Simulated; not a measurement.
**Random fluorite-type (Ti, Sn, Zr)O2 solid solution (96 atoms) under strain**

How stiff is random fluorite-type (Ti, Sn, Zr)O2 solid solution (96 atoms), and how do its levels respond to strain?

Method: Kohn-Sham DFT, revPBE, PAW (set soft_2), plane waves.

**1. The starting structure**

The cell holds 96 atoms: 12 Zr, 64 O, 12 Ti and 8 Sn. Its edges and angles: a = 9.966 Å, b = 9.966 Å, c = 9.966 Å, α = 90.0°, β = 90.0°, γ = 90.0°. It derives from TiO2 and ZrO2 and SnO2. Fluorite-type lattice (a = 4.983 Å, the mean of the end members), 2 x 2 x 2 cells, metal sites filled at random with 12 Ti, 8 Sn, 12 Zr; every coordinate displaced by a Gaussian of 0.05 Å.

What the set-up can't give: Sampling is at Γ alone.

**2. Single point at the start**

The forces at the start show how far the geometry lies from a minimum of this functional.

input.yaml reads:

```yaml
crystal:
  lattice:
    - [9.966, 0.0, 0.0]
    - [0.0, 9.966, 0.0]
    - [0.0, 0.0, 9.966]
  atoms:
    - { symbol: Zr, position: [0.99996, 0.00238, 0.00328] }
    - { symbol: O, position: [0.12057, 0.11823, 0.11943] }
    - { symbol: O, position: [0.36837, 0.37677, 0.37143] }
    - { symbol: Ti, position: [0.9983, 0.2518, 0.24721] }
    - { symbol: O, position: [0.12329, 0.37012, 0.3686] }
    - { symbol: O, position: [0.37876, 0.12127, 0.12317] }
    - { symbol: Zr, position: [0.24426, 0.00261, 0.24186] }
    - { symbol: O, position: [0.37699, 0.11778, 0.37583] }
    - { symbol: O, position: [0.12418, 0.38137, 0.13028] }
    - { symbol: Sn, position: [0.24483, 0.2493, 0.99817] }
    - { symbol: O, position: [0.38087, 0.3739, 0.12713] }
    - { symbol: O, position: [0.12016, 0.13123, 0.37415] }
    - { symbol: Zr, position: [0.00808, 0.00134, 0.49779] }
    - { symbol: O, position: [0.12837, 0.12334, 0.62779] }
    - { symbol: O, position: [0.37498, 0.36733, 0.87575] }
    - { symbol: Ti, position: [0.99904, 0.2478, 0.74373] }
    - { symbol: O, position: [0.12035, 0.3741, 0.87011] }
    - { symbol: O, position: [0.38055, 0.12374, 0.62445] }
    - { symbol: Ti, position: [0.25559, 0.00336, 0.74598] }
    - { symbol: O, position: [0.37758, 0.12845, 0.87353] }
    - { symbol: O, position: [0.12658, 0.38317, 0.62458] }
    - { symbol: Zr, position: [0.24744, 0.25056, 0.50453] }
    - { symbol: O, position: [0.37344, 0.37967, 0.62089] }
    - { symbol: O, position: [0.12866, 0.12101, 0.87794] }
    - { symbol: Ti, position: [0.99631, 0.49989, 0.99621] }
    - { symbol: O, position: [0.12301, 0.62532, 0.12758] }
    - { symbol: O, position: [0.38248, 0.87429, 0.37157] }
    - { symbol: Sn, position: [0.00521, 0.75053, 0.24521] }
    - { symbol: O, position: [0.12113, 0.86969, 0.3666] }
    - { symbol: O, position: [0.37536, 0.61992, 0.12639] }
    - { symbol: Ti, position: [0.25517, 0.49943, 0.23677] }
    - { symbol: O, position: [0.37076, 0.62939, 0.36828] }
    - { symbol: O, position: [0.12862, 0.87116, 0.13947] }
    - { symbol: Zr, position: [0.2495, 0.75413, 0.9982] }
    - { symbol: O, position: [0.37027, 0.87896, 0.12582] }
    - { symbol: O, position: [0.12478, 0.6181, 0.3752] }
    - { symbol: Zr, position: [0.00886, 0.50678, 0.496] }
    - { symbol: O, position: [0.12992, 0.62316, 0.62363] }
    - { symbol: O, position: [0.37335, 0.88481, 0.86855] }
    - { symbol: Ti, position: [0.98629, 0.74268, 0.7505] }
    - { symbol: O, position: [0.12545, 0.86745, 0.87198] }
    - { symbol: O, position: [0.37951, 0.61853, 0.63313] }
    - { symbol: Zr, position: [0.25215, 0.49365, 0.74952] }
    - { symbol: O, position: [0.37327, 0.62356, 0.8756] }
    - { symbol: O, position: [0.12669, 0.8663, 0.63306] }
    - { symbol: Ti, position: [0.24399, 0.75077, 0.49616] }
    - { symbol: O, position: [0.38119, 0.87181, 0.61834] }
    - { symbol: O, position: [0.11423, 0.62131, 0.86862] }
    - { symbol: Sn, position: [0.49955, 0.99767, 0.00524] }
    - { symbol: O, position: [0.62649, 0.1198, 0.13286] }
    - { symbol: O, position: [0.8779, 0.38135, 0.36782] }
    - { symbol: Ti, position: [0.49463, 0.25597, 0.2453] }
    - { symbol: O, position: [0.62128, 0.37468, 0.37243] }
    - { symbol: O, position: [0.87642, 0.12375, 0.11874] }
    - { symbol: Zr, position: [0.75144, 0.99531, 0.24999] }
    - { symbol: O, position: [0.8689, 0.12556, 0.38291] }
    - { symbol: O, position: [0.63426, 0.37337, 0.12092] }
    - { symbol: Sn, position: [0.7428, 0.25125, 0.00104] }
    - { symbol: O, position: [0.86588, 0.37696, 0.12234] }
    - { symbol: O, position: [0.61693, 0.12224, 0.37974] }
    - { symbol: Sn, position: [0.49042, 0.99541, 0.50297] }
    - { symbol: O, position: [0.62252, 0.12285, 0.61973] }
    - { symbol: O, position: [0.87576, 0.38358, 0.8664] }
    - { symbol: Ti, position: [0.50103, 0.24507, 0.75489] }
    - { symbol: O, position: [0.62267, 0.37133, 0.87982] }
    - { symbol: O, position: [0.87323, 0.12114, 0.63263] }
    - { symbol: Zr, position: [0.73886, 0.99971, 0.74308] }
    - { symbol: O, position: [0.87528, 0.12584, 0.87148] }
    - { symbol: O, position: [0.62691, 0.37618, 0.6328] }
    - { symbol: Zr, position: [0.74674, 0.2482, 0.501] }
    - { symbol: O, position: [0.878, 0.37405, 0.6184] }
    - { symbol: O, position: [0.6339, 0.11887, 0.88077] }
    - { symbol: Ti, position: [0.50295, 0.49776, 0.99883] }
    - { symbol: O, position: [0.61939, 0.62424, 0.12341] }
    - { symbol: O, position: [0.87882, 0.87381, 0.36718] }
    - { symbol: Zr, position: [0.49736, 0.7503, 0.25046] }
    - { symbol: O, position: [0.62085, 0.86834, 0.36673] }
    - { symbol: O, position: [0.88096, 0.61535, 0.12202] }
    [... 12 atom lines left out ...]
    - { symbol: Ti, position: [0.75423, 0.49473, 0.74516] }
    - { symbol: O, position: [0.87174, 0.62765, 0.87836] }
    - { symbol: O, position: [0.63137, 0.87335, 0.62897] }
    - { symbol: Sn, position: [0.74938, 0.74643, 0.50747] }
    - { symbol: O, position: [0.87764, 0.87564, 0.62187] }
    - { symbol: O, position: [0.62269, 0.61694, 0.88534] }
kpoints:
  mp_grid: { grid: [1, 1, 1] }
hamiltonian:
  xc: revpbe
scf:
  occupations: { method: gaussian, width: 0.05 }
output:
  forces: true
```

Command:

```
dft run input.yaml --threads 4 --pin off --max-ram 8192MiB --backend cpu --events-out ev --progress --plain --runs-dir out
```

Numbers of over 12 decimals in the logs are rounded to 6 here.

The log of the run:

```text
Engine: dft, aarch64-unknown-linux-gnu
Pseudopotentials: kind: paw
Pseudopotential: Zr, paw, valence charge 12, recommended cutoff 420 eV (normal), Zr.paw
Pseudopotential: O, paw, valence charge 6, recommended cutoff 420 eV (normal), O.paw
Pseudopotential: Ti, paw, valence charge 12, recommended cutoff 420 eV (normal), Ti.paw
Pseudopotential: Sn, paw, valence charge 14, recommended cutoff 420 eV (normal), Sn.paw
[... 5 lines on functional and potentials left out ...]
Crystal: 96 atoms, lattice volume = 989.835 Å³
Basis set: ecut = 420 eV, 19381 PW (Γ), exchange–correlation on 144×144×144 points (8 copies of the dense FFT grid, shifted against one another)
Bands: 488, of which v1, the nominal top of the filled ones, is band 392 counted from 1 (391 counted from 0)
Symmetry: 1 space group operations
Space group: P1 (ITA 1), of the structure as read, at distance tolerance 1.0e-4 Å
k-points: 1
[... 13 lines on functional and potentials left out ...]
Initial density: superposition of atomic densities (neutral atoms: chi_scale 0, normalization atom), corrected by the library's trained network
Initial wavefunctions: pseudopotential atomic-orbital guess
Functional: x = revpbe(κ = 1.245, μ = 0.219515), c = pbe(β = 0.066725)
SCF iter   1: F=—  HF=-165013.023805 eV  |F-HF|=—  |Δ(HF+E_count)|=         —  Δρ=8.79e-3  dr2=9.22e-1  ethr=1.77e-3  ⟨swp⟩=5.0  Hψ=1851  notcnv=0  defer=59
preconditioner: auto → Resta (q_TF=auto, 2.624 Å⁻¹)  ε∞=5.7  [insulator: Δε(μ)=1.088 eV  Ē_g=14.030 eV  σ=0.050 eV  W_gap=1.00  n_scr=304 (ndim 8)  ℏωp=30.4 eV  f_vac=0.027  D(μ)=0.00/eV (n_scr^D=0)  ε∞_Penn≈5.7]
SCF iter   2: F=—  HF=-165012.895447 eV  |F-HF|=—  |Δ(HF+E_count)|=   1.28e-1  Δρ=4.84e-3  dr2=1.70e-1  ethr=1.18e-4  ⟨swp⟩=2.0  Hψ=708  notcnv=0  defer=92
SCF iter   3: F=—  HF=-165012.882167 eV  |F-HF|=—  |Δ(HF+E_count)|=   1.33e-2  Δρ=2.24e-3  dr2=4.72e-2  ethr=2.16e-5  ⟨swp⟩=2.0  Hψ=788  notcnv=0  defer=58
automatic band count: iteration 3 solves 454 bands in place of 488: the levels show a gap, and the empty bands left out lie too high to hold charge; the band table lists the bands solved (type scf.n_extra_bands for more)
SCF iter   4: F=—  HF=-165012.884325 eV  |F-HF|=—  |Δ(HF+E_count)|=   2.16e-3  Δρ=1.16e-3  dr2=1.44e-2  ethr=6.02e-6  ⟨swp⟩=2.0  Hψ=571  notcnv=0  defer=58
SCF iter   5: F=—  HF=-165012.885210 eV  |F-HF|=—  |Δ(HF+E_count)|=   8.85e-4  Δρ=3.61e-4  dr2=1.61e-3  ethr=1.84e-6  ⟨swp⟩=2.0  Hψ=588  notcnv=0  defer=58
SCF iter   6: F=—  HF=-165012.885835 eV  |F-HF|=—  |Δ(HF+E_count)|=   6.25e-4  Δρ=1.87e-4  dr2=3.91e-4  ethr=2.05e-7  ⟨swp⟩=2.0  Hψ=785  notcnv=0  defer=58
SCF iter   7: F=—  HF=-165012.886185 eV  |F-HF|=—  |Δ(HF+E_count)|=   3.50e-4  Δρ=1.05e-4  dr2=1.23e-4  ethr=4.99e-8  ⟨swp⟩=2.0  Hψ=787  notcnv=0  defer=58
SCF iter   8: F=—  HF=-165012.886263 eV  |F-HF|=—  |Δ(HF+E_count)|=   7.78e-5  Δρ=4.84e-5  dr2=2.44e-5  ethr=1.57e-8  ⟨swp⟩=2.0  Hψ=787  notcnv=0  defer=58
SCF iter   9: F=—  HF=-165012.887451 eV  |F-HF|=—  |Δ(HF+E_count)|=   1.19e-3  Δρ=2.32e-5  dr2=5.37e-6  ethr=3.11e-9  ⟨swp⟩=2.0  Hψ=819  notcnv=0  defer=58
SCF iter  10: F=—  HF=-165012.887457 eV  |F-HF|=—  |Δ(HF+E_count)|=   6.87e-6  Δρ=1.26e-5  dr2=1.58e-6  ethr=6.85e-10  ⟨swp⟩=2.0  Hψ=761  notcnv=0  defer=58
SCF iter  11: F=—  HF=-165012.887459 eV  |F-HF|=—  |Δ(HF+E_count)|=   1.17e-6  Δρ=6.46e-6  dr2=4.27e-7  ethr=2.01e-10  ⟨swp⟩=2.0  Hψ=783  notcnv=0  defer=58
SCF iter  12: F=-165012.887459 eV  HF=-165012.887459 eV  |F-HF|=2.33e-8  |Δ(HF+E_count)|=   2.48e-7  Δρ=2.87e-6  dr2=8.67e-8  ethr=1.28e-11  ⟨swp⟩=2.0  Hψ=1637  notcnv=0
SCF 1 converged in 12 iterations: F = -165012.887459 eV  dr2 = 8.67e-8
  greatest PAW one-centre occupation: 0.999 electrons in one spin orbital (limit 2), on the Ti atom at site 30 (counted from 0), in its partial waves of l = 0
SCF converged after 12 iterations
Free energy (F): -165012.887459 eV
Harris-Foulkes:  -165012.887459 eV  (|F-HF|=2.33e-8)
Internal energy: -165012.887459 eV  (E = F + TS)
E sigma→0 (E₀):  -165012.887459 eV
Fermi energy:    12.747602 eV
--- Per-component energies (eV) ---
  E_band       = -2421.959542
  E_kinetic    = 20150.605781
  E_local      = -39325.968523  (includes V_loc(G=0)·N_el)
  E_nonlocal   = 3725.568359
  E_hartree    = 15919.492403
  E_xc         = -10963.807442
  E_vxc        = -10627.621743  (∫ρ·V_xc dr)
  E_paw        = -91480.251057  (= ΣΔE_a)
  E_vpaw       = -8183.676085  (= ΣTr[D̂ρ^β])
  E_aug_tail   = 0.157083  (compensation charges beyond the density's cutoff)
  E_ewald      = -63036.721782
  E_core_change = -1.962280  (= ΣΔE_core)
  E_smearing   = -0.000000  (= −TS)
  E_closure    = 0.000000  (closes the sum)
  Σ components = -165012.887459   (vs F -165012.887459, Δ=0.00e0)
--- Forces (eV/Å), atoms counted from 1 ---
  atom   1  Zr    -0.98311746    -0.90457499    -2.14020923
  atom   2  O      0.75461909     1.96527391     1.31945855
  atom   3  O      1.25899335     0.36929939    -0.22866884
  atom   4  Ti    -0.60169811     1.24971236     0.75624919
  atom   5  O     -0.05977696    -0.26703436    -0.21427777
  atom   6  O     -0.47046245     1.77197442     0.19432122
  atom   7  Zr     1.38330857     0.33762174     2.00401703
  atom   8  O     -1.00834167     1.65164476    -0.57821117
  atom   9  O     -0.13574072    -0.56994653    -0.76402626
  atom  10  Sn     0.28646518     0.27643825    -0.20130549
  atom  11  O     -0.09777994    -0.00411085     0.22396957
  atom  12  O     -0.21611733    -0.52262557    -0.78334716
  atom  13  Zr    -1.31752208    -0.89111680     0.32207179
  atom  14  O     -0.02342419     0.27705885     0.81444699
[...]
atom  95  O      0.26117818    -1.19437450    -0.02906769
  atom  96  O     -0.42113430    -0.68333182    -1.63074808
  max |Σ_I F_I| component: 3.21e-5 eV/Å
```

Run time: 16 s. Hardware: 4 threads of Arm Neoverse V2, shared host; peak memory 1.7 GiB.

The column dr2 measures how far the density is from self-consistency, as an energy; F and HF (Harris–Foulkes) agree once it is small.

The r.m.s. force at the start is 1.0 eV/Å.

[end of part 1 of 3]

[Logs are printed without paths, hosts, clocks, repeated set-up lines and the standing remarks that a program may print on its own settings, such as how far it seeks lower states.]

[Hosts, paths, dates, database ids (printed as entryN), source tags and the programs' standing remarks are cut or masked in the printed files.]
